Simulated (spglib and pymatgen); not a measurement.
Simulated powder pattern, Cu Kα1, λ = 1.54056 Å (kinematic, ideal powder, no thermal factors, no anomalous dispersion; the 14 strongest lines at most, above 1 %, up to 2θ = 90°):

```tsv
2θ (°)	I/Imax (%)
17.57	56
17.78	98
21.07	15
33.44	31
34.68	18
35.25	18
35.57	35
36.01	17
40.53	100
42.91	42
58.58	15
58.75	14
59.98	27
61.01	26
```

Q: To which candidate does the pattern belong?
A) Li3Zn2SbO6, C2/m (No. 12), a = 5.3198 Å, b = 9.1707 Å, c = 5.2708 Å, α = γ = 90.00°, β = 110.29°
B) Li2Ti2Sb2O, I4/mmm (No. 139), a = b = 4.0887 Å, c = 14.8586 Å, α = β = γ = 90.00°
C) Li3Fe4SbO8, C2/m (No. 12), a = 10.4006 Å, b = 6.2980 Å, c = 6.2825 Å, α = γ = 90.00°, β = 125.91°
D) LiFeAs2O7, C2 (No. 5), a = 6.7858 Å, b = 8.4157 Å, c = 4.8294 Å, α = γ = 90.00°, β = 103.96°

A: C, Li3Fe4SbO8, C2/m (No. 12), a = 10.4006 Å, b = 6.2980 Å, c = 6.2825 Å, α = γ = 90.00°, β = 125.91°

Other candidates: Li3Zn2SbO6, DFT-relaxed, Materials Project mp-557328; LiFeAs2O7, DFT-relaxed, Materials Project mp-18878; Li2Ti2Sb2O, DFT-relaxed, Materials Project mp-1177857.

Structure: Materials Project mp-756320, relaxed with DFT. (spglib and pymatgen; tolerance 0.01 Å.)
